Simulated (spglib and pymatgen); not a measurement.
# La₂Sb₄Ir₃ in Pnma

Space group Pnma (No. 62); a = 16.4300 Å, b = 4.6381 Å, c = 11.0950 Å, α = β = γ = 90.00°

```
atom  site  symmetry       x       y       z
----  ----  --------  ------  ------  ------
La      4c       .m.  0.0058  0.2500  0.7512
La      4c       .m.  0.2497  0.7500  0.4123
Sb      4c       .m.  0.1512  0.2500  0.2245
Sb      4c       .m.  0.2081  0.2500  0.6154
Sb      4c       .m.  0.3958  0.2500  0.4377
Sb      4c       .m.  0.4319  0.2500  0.0504
Ir      4c       .m.  0.0566  0.2500  0.0346
Ir      4c       .m.  0.0922  0.2500  0.4432
Ir      4c       .m.  0.3193  0.2500  0.2229
```

Question: Decompose the zone-centre vibrations into irreducible representations and say which are IR or Raman active.

Answer: Point group mmm, 36 atoms in the primitive cell, 108 modes. Γ = 18Ag + 9B1g + 18B2g + 9B3g + 9Au + 18B1u + 9B2u + 18B3u. Acoustic: B1u + B2u + B3u. IR active: 17B1u + 8B2u + 17B3u. Raman active: 18Ag + 9B1g + 18B2g + 9B3g. Silent: 9Au. (Labels as in phonopy's character tables, standard setting.)

Coordinates from mp-1198252 of the Materials Project (computed, not measured). (spglib and pymatgen; tolerance 0.01 Å.)
